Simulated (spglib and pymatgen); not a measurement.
# La₃TiAlS₇ structure problem

An unreduced description of a crystal follows.

```
La3TiAlS7
1.0
    1.04859    -5.45256     8.80835
   -6.64040    -5.53147    15.82906
   -8.97719   -10.19992    13.21737
Al La S Ti
2 6 14 2
Cartesian
 -6.40625  -9.92238  14.47661
 -7.45130  -9.43196  21.05876
 -4.95722  -6.86512  13.13459
 -6.46421 -12.62898  18.26224
 -9.29596 -13.27955  21.95883
 -7.78897  -7.51569  16.83118
 -3.56079  -9.56912  16.71860
 -9.64381 -16.02811  27.18317
-11.90533 -12.81382  23.31061
-12.13315 -14.50116  26.53059
 -4.23664  -9.64331  13.91979
 -8.33379 -11.19500  20.07245
 -0.05131  -2.39036   3.73394
 -4.95195  -7.01697  16.10200
 -5.70406  -9.98923  22.37483
 -6.49132 -10.08488  16.72648
 -2.40174  -7.43851  11.72259
 -9.13532 -14.86206  24.49342
 -7.47897  -8.01748  13.91464
 -5.17176  -5.39027  10.53978
 -2.30599  -2.83193   6.54062
 -2.17392  -5.75117   8.50260
 -2.66141  -5.01916  10.91186
-10.47021 -12.88485  25.43507
```

Q: Find the space group, the conventional cell and the occupied Wyckoff positions.

A: Hexagonal, point group 6, Pearson symbol hP24; the primitive cell holds 24 atoms. Sites, in one of the equivalent choices of origin:

Space group P6₃ (No. 173); a = b = 10.4124 Å, c = 5.8375 Å, α = β = 90.00°, γ = 120.00°

```json
[
 {"atom": "La", "site": "6c", "symmetry": "1", "x": "0.1296", "y": "0.3729", "z": "0.2389"},
 {"atom": "Ti", "site": "2a", "symmetry": "3..", "x": "0.0000", "y": "0.0000", "z": "0.4989"},
 {"atom": "Al", "site": "2b", "symmetry": "3..", "x": "0.6667", "y": "0.3333", "z": "0.1542"},
 {"atom": "S", "site": "6c", "symmetry": "1", "x": "0.2295", "y": "0.1506", "z": "0.2504"},
 {"atom": "S", "site": "6c", "symmetry": "1", "x": "0.5144", "y": "0.1053", "z": "0.0099"},
 {"atom": "S", "site": "2b", "symmetry": "3..", "x": "0.3333", "y": "0.6667", "z": "0.0319"}
]
```

Structure: Materials Project mp-1191294, relaxed with DFT. Analysis: spglib and pymatgen, 0.01 Å.
